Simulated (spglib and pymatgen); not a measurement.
Space group Cmcm (No. 63); a = 9.1089 Å, b = 10.7624 Å, c = 5.2606 Å, α = 90.00°, β = 90.00°, γ = 90.00°

```tsv
atom	site	symmetry	x	y	z
K	4c	m2m	0.0000	0.6674	0.2500
Fe	8e	2..	0.1363	0.0000	0.0000
S	8g	..m	0.2208	0.3934	0.2500
S	4c	m2m	0.0000	0.1292	0.2500
```

List all atoms of the conventional cell.

24 atoms, in fractional coordinates:

```
atom       x       y       z
----  ------  ------  ------
K     0.0000  0.3326  0.7500
K     0.0000  0.6674  0.2500
K     0.5000  0.1674  0.2500
K     0.5000  0.8326  0.7500
Fe    0.1363  0.0000  0.0000
Fe    0.1363  0.0000  0.5000
Fe    0.3637  0.5000  0.0000
Fe    0.3637  0.5000  0.5000
Fe    0.6363  0.5000  0.0000
Fe    0.6363  0.5000  0.5000
Fe    0.8637  0.0000  0.0000
Fe    0.8637  0.0000  0.5000
S     0.2208  0.3934  0.2500
S     0.2208  0.6066  0.7500
S     0.2792  0.1066  0.7500
S     0.2792  0.8934  0.2500
S     0.7208  0.1066  0.7500
S     0.7208  0.8934  0.2500
S     0.7792  0.3934  0.2500
S     0.7792  0.6066  0.7500
S     0.0000  0.1292  0.2500
S     0.0000  0.8708  0.7500
S     0.5000  0.3708  0.7500
S     0.5000  0.6292  0.2500
```

Structure: Materials Project mp-22035, relaxed with DFT. By spglib and pymatgen, symprec 0.01 Å.
